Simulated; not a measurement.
# Se on Cu(110): change of the work function, part 2 of 4

How does Se on the hollow site change the work function of Cu(110) as the layer fills?

Plane-wave DFT, PBE, built-in PAW.

So far, work function, upper face (eV): step 2 (the clean slab) 4.43.

**3. The covered slab, k-mesh 4×4×1, coverage 0.111 ML**

System of this step: Se/Cu(110). The cell holds 37 atoms: 36 Cu and 1 Se. Its edges and angles: a = 10.830 Å, b = 7.658 Å, c = 23.155 Å, α = 90.0°, β = 90.0°, γ = 90.0°. Vacuum lies along c.

The clean slab as it ended is repeated in the plane and the adsorbate is set on one face; the cell's size fixes the coverage, and the k-mesh shrinks with it to keep the sampling density about even. Adsorbate and upper layers relax, since the dipole depends on the height.

input.yaml

```yaml
crystal:
  lattice:
    - [10.83, 0.0, 0.0]
    - [0.0, 7.6579664403, 0.0]
    - [0.0, 0.0, 23.1552253019]
  atoms:
    - { symbol: Cu, position: [0.1666666667, 0.1666666667, 0.3886811673] }
    - { symbol: Cu, position: [0.0, 0.0, 0.4438016736] }
    - { symbol: Cu, position: [0.1666666667, 0.1666666667, 0.5022061105] }
    - { symbol: Cu, position: [0.0, 0.0, 0.5525768219] }
    - { symbol: Cu, position: [0.1666666667, 0.5, 0.3886811673] }
    - { symbol: Cu, position: [0.0, 0.3333333333, 0.4438016736] }
    - { symbol: Cu, position: [0.1666666667, 0.5, 0.5022061105] }
    - { symbol: Cu, position: [0.0, 0.3333333333, 0.5525768219] }
    - { symbol: Cu, position: [0.1666666667, 0.8333333333, 0.3886811673] }
    - { symbol: Cu, position: [0.0, 0.6666666667, 0.4438016736] }
    - { symbol: Cu, position: [0.1666666667, 0.8333333333, 0.5022061105] }
    - { symbol: Cu, position: [0.0, 0.6666666667, 0.5525768219] }
    - { symbol: Cu, position: [0.5, 0.1666666667, 0.3886811673] }
    - { symbol: Cu, position: [0.3333333333, 0.0, 0.4438016736] }
    - { symbol: Cu, position: [0.5, 0.1666666667, 0.5022061105] }
    - { symbol: Cu, position: [0.3333333333, 0.0, 0.5525768219] }
    - { symbol: Cu, position: [0.5, 0.5, 0.3886811673] }
    - { symbol: Cu, position: [0.3333333333, 0.3333333333, 0.4438016736] }
    - { symbol: Cu, position: [0.5, 0.5, 0.5022061105] }
    - { symbol: Cu, position: [0.3333333333, 0.3333333333, 0.5525768219] }
    - { symbol: Cu, position: [0.5, 0.8333333333, 0.3886811673] }
    - { symbol: Cu, position: [0.3333333333, 0.6666666667, 0.4438016736] }
    - { symbol: Cu, position: [0.5, 0.8333333333, 0.5022061105] }
    - { symbol: Cu, position: [0.3333333333, 0.6666666667, 0.5525768219] }
    - { symbol: Cu, position: [0.8333333333, 0.1666666667, 0.3886811673] }
    - { symbol: Cu, position: [0.6666666667, 0.0, 0.4438016736] }
    - { symbol: Cu, position: [0.8333333333, 0.1666666667, 0.5022061105] }
    - { symbol: Cu, position: [0.6666666667, 0.0, 0.5525768219] }
    - { symbol: Cu, position: [0.8333333333, 0.5, 0.3886811673] }
    - { symbol: Cu, position: [0.6666666667, 0.3333333333, 0.4438016736] }
    - { symbol: Cu, position: [0.8333333333, 0.5, 0.5022061105] }
    - { symbol: Cu, position: [0.6666666667, 0.3333333333, 0.5525768219] }
    - { symbol: Cu, position: [0.8333333333, 0.8333333333, 0.3886811673] }
    - { symbol: Cu, position: [0.6666666667, 0.6666666667, 0.4438016736] }
    - { symbol: Cu, position: [0.8333333333, 0.8333333333, 0.5022061105] }
    - { symbol: Cu, position: [0.6666666667, 0.6666666667, 0.5525768219] }
    - { symbol: Se, position: [0.1666666667, 0.1666666667, 0.6113188327] }
kpoints:
  mp_grid: { grid: [4, 4, 1] }
hamiltonian:
  xc: pbe
scf:
  occupations: { method: fermi_dirac, width: 0.1 }
  convergence: { dr2_threshold: 1.0e-08 }
efield:
  axis: 3
  dipole_correction: true
  ramp_position: 0.97
  ramp_width: 0.06
relax:
  f_tol: 0.02
  max_steps: 60
  constraints:
    - { sites: [0, 1, 4, 5, 8, 9, 12, 13, 16, 17, 20, 21, 24, 25, 28, 29, 32, 33] }
output:
  write_potential: true
  write_density: true
  volumetric_format: npy
```

The run is started by

```
$ dft run input.yaml --threads 4 --pin off --max-ram 16384MiB --backend cpu --events-out ev --progress --plain --runs-dir out
```

Numbers of over 12 decimals in the logs are rounded to 6 here.

The program printed:

```text
[...]
Crystal: 37 atoms, lattice volume = 1920.397 Å³
Basis set: ecut = 420 eV, 37553 PW (Γ), exchange–correlation on 150×108×320 points (8 copies of the dense FFT grid, shifted against one another)
Bands: 420, of which v1, the nominal top of the filled ones, is band 350 counted from 1 (349 counted from 0)
Symmetry: 4 space group operations
[...]
k-points: 9 of 16
[...]
SCF iter   1: F=—  HF=-243960.558145 eV  |F-HF|=—  |Δ(HF+E_count)|=         —  Δρ=1.86e-3  dr2=2.75e-1  ethr=1.77e-3  p=-0.100 e·Å  D=-9.39e-3 V/Å  ΔV_dip=0.22 eV  dr2_dipole=1.65e-3  V_vac-E_F(+/−)=4.54/4.32 eV  ⟨swp⟩=11.1  Hψ=19416  notcnv=0  defer=138
[...]
SCF iter  13: F=-243960.567956 eV  HF=-243960.567956 eV  |F-HF|=5.29e-8  |Δ(HF+E_count)|=   9.10e-8  Δρ=4.22e-7  dr2=2.54e-9  ethr=1.43e-12  p=-0.092 e·Å  D=-8.64e-3 V/Å  ΔV_dip=0.20 eV  dr2_dipole=9.51e-12  V_vac-E_F(+/−)=4.63/4.43 eV  ⟨swp⟩=8.3  Hψ=23440  notcnv=0
SCF 1 converged in 13 iterations: F = -243960.567956 eV  dr2 = 2.54e-9
[...]
relax step   1: F+E_penalty+E_count = -243960.56795559 eV  Δ(F+E_penalty+E_count) = +0.000e0 eV  max|allowed force component| = 5.494e-1 eV/Å  Δτ_max = 0.0000 Å  (13 SCF iters, accepted)
[...]
SCF iter  10: F=-243960.635222 eV  HF=-243960.635222 eV  |F-HF|=8.23e-8  |Δ(HF+E_count)|=   7.06e-8  Δρ=5.47e-7  dr2=4.57e-9  ethr=1.43e-12  p=-0.085 e·Å  D=-7.97e-3 V/Å  ΔV_dip=0.18 eV  dr2_dipole=1.19e-10  V_vac-E_F(+/−)=4.61/4.43 eV  ⟨swp⟩=8.7  Hψ=23542  notcnv=0
SCF 2 converged in 10 iterations: F = -243960.635222 eV  dr2 = 4.57e-9
relax step   2: F+E_penalty+E_count = -243960.63522188 eV  Δ(F+E_penalty+E_count) = -6.727e-2 eV  max|allowed force component| = 4.659e-1 eV/Å  Δτ_max = 0.0347 Å  (10 SCF iters, accepted)
SCF iter   1: F=—  HF=-243960.755164 eV  |F-HF|=—  |Δ(HF+E_count)|=         —  Δρ=3.20e-3  dr2=1.04e-1  ethr=1.39e-4  p=-0.085 e·Å  D=-7.97e-3 V/Å  ΔV_dip=0.18 eV  dr2_dipole=1.00e-3  V_vac-E_F(+/−)=4.61/4.42 eV  ⟨swp⟩=6.8  Hψ=13806  notcnv=0  defer=200
[...]
SCF iter  12: F=-243960.707343 eV  HF=-243960.707343 eV  |F-HF|=2.53e-8  |Δ(HF+E_count)|=   7.52e-8  Δρ=4.31e-7  dr2=3.32e-9  ethr=1.43e-12  p=-0.083 e·Å  D=-7.78e-3 V/Å  ΔV_dip=0.18 eV  dr2_dipole=8.14e-11  V_vac-E_F(+/−)=4.60/4.42 eV  ⟨swp⟩=8.1  Hψ=22220  notcnv=0
SCF 3 converged in 12 iterations: F = -243960.707343 eV  dr2 = 3.32e-9
relax step   3: F+E_penalty+E_count = -243960.70734316 eV  Δ(F+E_penalty+E_count) = -7.212e-2 eV  max|allowed force component| = 1.041e-1 eV/Å  Δτ_max = 0.0947 Å  (12 SCF iters, accepted)
[...]
relax step   4: F+E_penalty+E_count = -243960.71079628 eV  Δ(F+E_penalty+E_count) = -3.453e-3 eV  max|allowed force component| = 6.132e-2 eV/Å  Δτ_max = 0.0258 Å  (9 SCF iters, accepted)
SCF iter   1: F=—  HF=-243960.713112 eV  |F-HF|=—  |Δ(HF+E_count)|=         —  Δρ=4.77e-4  dr2=2.62e-3  ethr=3.03e-6  p=-0.085 e·Å  D=-7.98e-3 V/Å  ΔV_dip=0.18 eV  dr2_dipole=2.63e-5  V_vac-E_F(+/−)=4.61/4.42 eV  ⟨swp⟩=6.1  Hψ=12357  notcnv=0  defer=73
[...]
SCF iter   9: F=-243960.711813 eV  HF=-243960.711813 eV  |F-HF|=1.57e-8  |Δ(HF+E_count)|=   1.03e-7  Δρ=6.22e-7  dr2=6.71e-9  ethr=1.43e-12  p=-0.088 e·Å  D=-8.27e-3 V/Å  ΔV_dip=0.19 eV  dr2_dipole=7.79e-11  V_vac-E_F(+/−)=4.61/4.42 eV  ⟨swp⟩=8.3  Hψ=22965  notcnv=0
SCF 5 converged in 9 iterations: F = -243960.711813 eV  dr2 = 6.71e-9
relax step   5: F+E_penalty+E_count = -243960.71181347 eV  Δ(F+E_penalty+E_count) = -1.017e-3 eV  max|allowed force component| = 3.671e-3 eV/Å  Δτ_max = 0.0169 Å  (9 SCF iters, accepted)
NSCF: frozen V_eff on 9 k-points
[...]
SCF converged after 9 iterations
Free energy (F): -243960.711813 eV
[...]
Internal energy: -243960.268097 eV  (E = F + TS)
E sigma→0 (E₀):  -243960.489955 eV
Entropy (-TS):   -0.443717 eV (-11.992 meV/atom)
Fermi energy:    0.406098 eV
Dipole field:    D = -0.008273 V/Å  (p = -0.087795 e·Å, saw-weighted, corrected)
Work function:   Φ+ = 4.6114 eV   Φ− = 4.4199 eV
[...]
--- Forces (eV/Å), atoms counted from 1 ---
  atom   1  Cu    -0.00000000     0.00000000     0.25392322
  atom   2  Cu    -0.10698204    -0.05241070    -0.35835103
  atom   3  Cu    -0.00000000    -0.00000000     0.00174418
  atom   4  Cu     0.00007467     0.00015570    -0.00025184
  atom   5  Cu    -0.00000000    -0.01464041     0.30214275
  atom   6  Cu    -0.10698204     0.05241070    -0.35835103
  atom   7  Cu     0.00000000    -0.00137796    -0.00044314
  atom   8  Cu     0.00007467    -0.00015570    -0.00025184
  atom   9  Cu    -0.00000000     0.01464041     0.30214275
  atom  10  Cu    -0.10141316    -0.00000000    -0.45207648
  atom  11  Cu    -0.00000000     0.00137796    -0.00044314
  atom  12  Cu     0.00052153     0.00000000    -0.00026614
  atom  13  Cu    -0.00823880    -0.00000000     0.37054421
  atom  14  Cu     0.10698204    -0.05241070    -0.35835103
  atom  15  Cu    -0.00030739     0.00000000    -0.00054987
  atom  16  Cu    -0.00007467     0.00015570    -0.00025184
  atom  17  Cu     0.00185126    -0.00728451     0.43033407
  atom  18  Cu     0.10698204     0.05241070    -0.35835103
  atom  19  Cu     0.00041466     0.00002132    -0.00032658
  atom  20  Cu    -0.00007467    -0.00015570    -0.00025184
  atom  21  Cu     0.00185126     0.00728451     0.43033407
  atom  22  Cu     0.10141316     0.00000000    -0.45207648
  atom  23  Cu     0.00041466    -0.00002132    -0.00032658
  atom  24  Cu    -0.00052153    -0.00000000    -0.00026614
  atom  25  Cu     0.00823880     0.00000000     0.37054421
  atom  26  Cu     0.00000000    -0.02250680    -0.35063956
  atom  27  Cu     0.00030739    -0.00000000    -0.00054987
  atom  28  Cu     0.00000000    -0.00016183    -0.00111271
  atom  29  Cu    -0.00185126    -0.00728451     0.43033407
  atom  30  Cu     0.00000000     0.02250680    -0.35063956
  atom  31  Cu    -0.00041466     0.00002132    -0.00032658
  atom  32  Cu    -0.00000000     0.00016183    -0.00111271
  atom  33  Cu    -0.00185126     0.00728451     0.43033407
  atom  34  Cu     0.00000000     0.00000000    -0.27898378
  atom  35  Cu    -0.00041466    -0.00002132    -0.00032658
  atom  36  Cu     0.00000000     0.00000000    -0.00109552
  atom  37  Se    -0.00000000    -0.00000000     0.00367064
  max |Σ_I F_I| component: 7.54e-5 eV/Å
--- Band table (eV; the first three rows and the last of 9) ---
  k-point 0: bands = [... 346 lower, -0.3632, -0.3390, -0.1630, 0.1197, 0.5115, 0.5863, 0.5892, 0.7737, ... 66 higher]
  k-point 1: bands = [... 346 lower, -0.1500, -0.0741, 0.0372, 0.0386, 0.1569, 0.5727, 1.0644, 1.0975, ... 66 higher]
  k-point 2: bands = [... 346 lower, 0.4323, 0.4373, 0.4822, 0.4927, 0.4946, 0.6286, 0.7592, 0.8802, ... 66 higher]
  k-point 8: bands = [... 346 lower, 0.5097, 0.5366, 0.5741, 0.5907, 0.6322, 0.6379, 0.6869, 0.6980, ... 66 higher]
--- Relaxed structure (5 steps of the walk, 5 accepted, 0 SCFs on fresh bases) ---
  F+E_penalty+E_count = -243960.71181347 eV   max|allowed force component| = 3.671e-3 eV/Å
  atoms:
    - { symbol: Cu, position: [0.166667, 0.166667, 0.3886811673] }
    - { symbol: Cu, position: [1.6666659794015235e-11, 1.6666659794015235e-11, 0.443802] }
    - { symbol: Cu, position: [0.166667, 0.166667, 0.496662] }
    - { symbol: Cu, position: [0.00792402, -0.00181275, 0.555594] }
    - { symbol: Cu, position: [0.166667, 0.500000, 0.3886811673] }
    - { symbol: Cu, position: [1.6666659794015235e-11, 0.333333, 0.443802] }
    - { symbol: Cu, position: [0.166667, 0.502589, 0.499287] }
    - { symbol: Cu, position: [0.00792402, 0.335146, 0.555594] }
    - { symbol: Cu, position: [0.166667, 0.833333, 0.3886811673] }
    - { symbol: Cu, position: [1.6666659794015235e-11, 0.666667, 0.443802] }
    - { symbol: Cu, position: [0.166667, 0.830745, 0.499287] }
    - { symbol: Cu, position: [0.00216621, 0.666667, 0.551978] }
    - { symbol: Cu, position: [0.500000, 0.166667, 0.3886811673] }
    - { symbol: Cu, position: [0.333333, 1.6666659794015235e-11, 0.443802] }
    - { symbol: Cu, position: [0.496346, 0.166667, 0.502877] }
    - { symbol: Cu, position: [0.325409, -0.00181275, 0.555594] }
    - { symbol: Cu, position: [0.500000, 0.500000, 0.3886811673] }
    - { symbol: Cu, position: [0.333333, 0.333333, 0.443802] }
    - { symbol: Cu, position: [0.496465, 0.496682, 0.503380] }
    - { symbol: Cu, position: [0.325409, 0.335146, 0.555594] }
    - { symbol: Cu, position: [0.500000, 0.833333, 0.3886811673] }
    - { symbol: Cu, position: [0.333333, 0.666667, 0.443802] }
    - { symbol: Cu, position: [0.496465, 0.836651, 0.503380] }
    - { symbol: Cu, position: [0.331167, 0.666667, 0.551978] }
    - { symbol: Cu, position: [0.833333, 0.166667, 0.3886811673] }
    - { symbol: Cu, position: [0.666667, 1.6666659794015235e-11, 0.443802] }
    - { symbol: Cu, position: [0.836987, 0.166667, 0.502877] }
    - { symbol: Cu, position: [0.666667, 0.00091518, 0.551559] }
    - { symbol: Cu, position: [0.833333, 0.500000, 0.3886811673] }
    - { symbol: Cu, position: [0.666667, 0.333333, 0.443802] }
    - { symbol: Cu, position: [0.836869, 0.496682, 0.503380] }
    - { symbol: Cu, position: [0.666667, 0.332418, 0.551559] }
    - { symbol: Cu, position: [0.833333, 0.833333, 0.3886811673] }
    - { symbol: Cu, position: [0.666667, 0.666667, 0.443802] }
    - { symbol: Cu, position: [0.836869, 0.836651, 0.503380] }
    - { symbol: Cu, position: [0.666667, 0.666667, 0.550867] }
    - { symbol: Se, position: [0.166667, 0.166667, 0.610949] }
```

It took 79 min on 4 threads of AMD EPYC 7571, shared host; peak memory 13 GiB; 4.8 h of CPU time.

Relaxation path:

```
step  energy less that of the first step (eV)  largest force component (eV/Å)
   1                                   0.0000                          0.5494
   2                                  -0.0673                          0.4659
   3                                  -0.1394                          0.1041
   4                                  -0.1428                          0.0613
   5                                  -0.1439                          0.0037
```

Forces are held to the 4 operations that the run works with; a distortion that breaks them can't arise in this run.

The atoms that moved most (Å):

```
atom      dx      dy      dz  length
 Cu3   0.000   0.000  -0.128   0.128
Cu16  -0.086  -0.014   0.070   0.112
Cu20  -0.086   0.014   0.070   0.112
 Cu4   0.086  -0.014   0.070   0.112
 Cu8   0.086   0.014   0.070   0.112
Cu11   0.000  -0.020  -0.068   0.070
 Cu7   0.000   0.020  -0.068   0.070
Cu19  -0.038  -0.025   0.027   0.053
```

Final coordinates:

```xyz
37
Lattice="10.8300 0.0000 0.0000 0.0000 7.6580 0.0000 0.0000 0.0000 23.1552" Properties=species:S:1:pos:R:3
Cu    1.8050    1.2763    9.0000
Cu    0.0000    0.0000   10.2763
Cu    1.8050    1.2763   11.5003
Cu    0.0858   -0.0139   12.8649
Cu    1.8050    3.8290    9.0000
Cu    0.0000    2.5527   10.2763
Cu    1.8050    3.8488   11.5611
Cu    0.0858    2.5665   12.8649
Cu    1.8050    6.3816    9.0000
Cu    0.0000    5.1053   10.2763
Cu    1.8050    6.3618   11.5611
Cu    0.0235    5.1053   12.7812
Cu    5.4150    1.2763    9.0000
Cu    3.6100    0.0000   10.2763
Cu    5.3754    1.2763   11.6442
Cu    3.5242   -0.0139   12.8649
Cu    5.4150    3.8290    9.0000
Cu    3.6100    2.5527   10.2763
Cu    5.3767    3.8036   11.6559
Cu    3.5242    2.5665   12.8649
Cu    5.4150    6.3816    9.0000
Cu    3.6100    5.1053   10.2763
Cu    5.3767    6.4070   11.6559
Cu    3.5865    5.1053   12.7812
Cu    9.0250    1.2763    9.0000
Cu    7.2200    0.0000   10.2763
Cu    9.0646    1.2763   11.6442
Cu    7.2200    0.0070   12.7715
Cu    9.0250    3.8290    9.0000
Cu    7.2200    2.5527   10.2763
Cu    9.0633    3.8036   11.6559
Cu    7.2200    2.5456   12.7715
Cu    9.0250    6.3816    9.0000
Cu    7.2200    5.1053   10.2763
Cu    9.0633    6.4070   11.6559
Cu    7.2200    5.1053   12.7555
Se    1.8050    1.2763   14.1467
```

This step gave:

* energy at zero smearing: -243960.4900 eV
* work function, upper face: 4.611 eV
* work function, lower face: 4.420 eV
* dipole along the normal: -0.08779 e·Å
* step between the vacuum levels: 0.1915 eV

Running mean over 1.276 Å of the planar mean; the ramp of the sawtooth is left out. Table of electron's electrostatic potential energy less the Fermi level by z:

```csv
z (Å),electron's electrostatic potential energy less the Fermi level (eV)
3.5,4.42
4.0,4.42
4.5,4.42
5.0,4.42
5.5,4.41
6.0,4.40
6.5,4.35
7.0,4.17
7.5,3.54
8.0,0.964
8.5,-3.82
9.0,-7.51
9.5,-8.49
10.0,-8.65
10.5,-8.42
11.0,-8.28
11.5,-8.72
12.0,-9.38
12.5,-9.11
13.0,-7.02
13.5,-2.66
14.0,1.41
14.5,3.14
15.0,3.90
15.5,4.37
16.0,4.55
16.5,4.60
17.0,4.61
17.5,4.61
18.0,4.61
18.5,4.61
19.0,4.61
19.5,4.61
20.0,4.61
```

The relaxation took 5 steps and lowered the energy by 0.14 eV; the largest force on the free atoms ends at 0.0037 eV/Å.

The covered face has 4.61 eV, +0.18 eV against the clean one; the bare back face has moved by -0.01 eV, a measure of how thin the slab is.

[end of part 2 of 4]

[Logs are printed without paths, hosts, clocks, repeated set-up lines and the standing remarks that a program may print on its own settings, such as how far it seeks lower states.]

[Hosts, paths, dates, database ids (printed as entryN), source tags and the programs' standing remarks are cut or masked in the printed files.]

[Maps of the electrostatic potential energy from the program leave out the sawtooth potential of an applied field or a dipole correction, so their vacuum need not be flat; planar profiles and work functions include it.]
